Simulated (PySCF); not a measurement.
Gas-phase reaction: GeO + 3 HF ⇌ GeH2 + 3 F + OH

Computed with PySCF (xtb for GFN2) and rigid-rotor harmonic-oscillator thermochemistry at 1 bar. † marks an energy on the PBE0/def2-TZVP geometry and frequencies; other levels use their own. 6-31G* has spherical d functions here. Open shells (unrestricted): F (multiplicity 2, electronic degeneracy 6), OH (multiplicity 2, electronic degeneracy 4); the rest are closed-shell singlets. GFN2 has no spin-polarisation term. Spin-orbit splitting is ignored; it lowers the true energy and changes the entropy of F, OH. Ge: all electrons, no relativistic terms. GeH2: computed as isolated molecules; such fragments, hydroxides, amides, oligomers or adducts are transient or little studied in the gas. The harmonic model lacks anharmonicity and excited electronic states, which grow with temperature; levels with a mode under 35 cm⁻¹ are left out.

ΔH° and ΔS° at 298 K: BLYP/def2-TZVP† 1364 kJ, 141 J/K; GFN2-xTB 1310 kJ, 141 J/K; HF/6-31G* 685 kJ, 141 J/K.

Question: With the heat capacities included, give log10 K (1 bar) at 500, 800, 1200, 1600, 2500 K from BLYP/def2-TZVP†, GFN2-xTB, HF/6-31G*.

Answer: 
| T (K) | BLYP/def2-TZVP† | GFN2-xTB | HF/6-31G* |
|---|---|---|---|
| 500 | -135.1 | -129.4 | -64.1 |
| 800 | -81.5 | -78.0 | -37.2 |
| 1200 | -51.6 | -49.2 | -22.1 |
| 1600 | -36.6 | -34.8 | -14.4 |
| 2500 | -20.3 | -19.1 | -6.1 |
